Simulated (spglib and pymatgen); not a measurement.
Space group P-3m1 (No. 164); a = b = 4.3290 Å, c = 5.6259 Å, α = β = 90.00°, γ = 120.00°

```
atom  site  symmetry       x       y       z
----  ----  --------  ------  ------  ------
Bi      2d       3m.  0.3333  0.6667  0.2449
Pd      1b      -3m.  0.0000  0.0000  0.5000
Pt      1a      -3m.  0.0000  0.0000  0.0000
```

Problem. What layers does a cut along (110) meet, and what is the surface unit cell?

Solution. Surface mesh 5.626 Å × 7.498 Å, angle 90.0°, area 42.18 Å². The stacking repeats (up to a lateral shift) every 2.164 Å. Layers (atoms within 0.1 Å grouped), per mesh:

```tsv
layer	height (Å)	atoms	gap to next (Å)
1	0.00	Bi2 Pd Pt	2.16
```

Structure: Materials Project mp-1227322, relaxed with DFT. Worked out with spglib and pymatgen to 0.01 Å.
